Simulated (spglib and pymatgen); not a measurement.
GaGePt₆: a form to analyse

```cif
data_Ga2Ge2Pt12
_chemical_formula_sum 'Ga2 Ge2 Pt12'
_space_group_name_H-M_alt 'I-42m'
_space_group_IT_number 121
_space_group_name_Hall 'I -4 2'
_cell_length_a 5.52109
_cell_length_b 5.52109
_cell_length_c 7.95231
_cell_angle_alpha 90.000
_cell_angle_beta 90.000
_cell_angle_gamma 90.000
loop_
_atom_site_label
_atom_site_type_symbol
_atom_site_symmetry_multiplicity
_atom_site_Wyckoff_symbol
_atom_site_fract_x
_atom_site_fract_y
_atom_site_fract_z
_atom_site_occupancy
Ga1 Ga 2 a 0.00000 0.00000 0.00000 1
Ge1 Ge 2 b 0.00000 0.00000 0.50000 1
Pt1 Pt 8 i 0.30206 0.30206 0.24549 1
Pt2 Pt 4 c 0.00000 0.50000 0.00000 1
```

**Question.** Compute the powder pattern for neutron radiation (λ = 1.5401 Å).

**Answer.** Simulated powder pattern, neutron, λ = 1.5401 Å (kinematic, ideal powder, no thermal factors, coherent scattering alone; the 30 strongest lines at most, above 1 %, up to 2θ = 90°):

```tsv
2θ (°)	I/Imax (%)	hkl
32.09	2.2	(112)
38.12	25	(211)
39.70	100	(202)
45.58	25	(004)
46.47	31	(220)
50.45	15	(213)
52.14	1.6	(222)
52.34	2.9	(310)
57.59	1.1	(312)
61.61	3.9	(321)
67.13	35	(224)
67.82	9.9	(400)
70.33	9.1	(215)
71.01	3.2	(323)
71.35	23	(411)
71.89	3.7	(314)
72.39	5.6	(402)
72.56	2.4	(330)
77.02	7.7	(332)
77.18	6.0	(420)
80.22	20	(413)
80.26	34	(206)
81.55	29	(422)
85.56	15	(404)
88.55	2.7	(325)
89.51	6.2	(431)+(501)
```

Structure: Materials Project mp-1224823, relaxed with DFT. (spglib and pymatgen; tolerance 0.01 Å.)
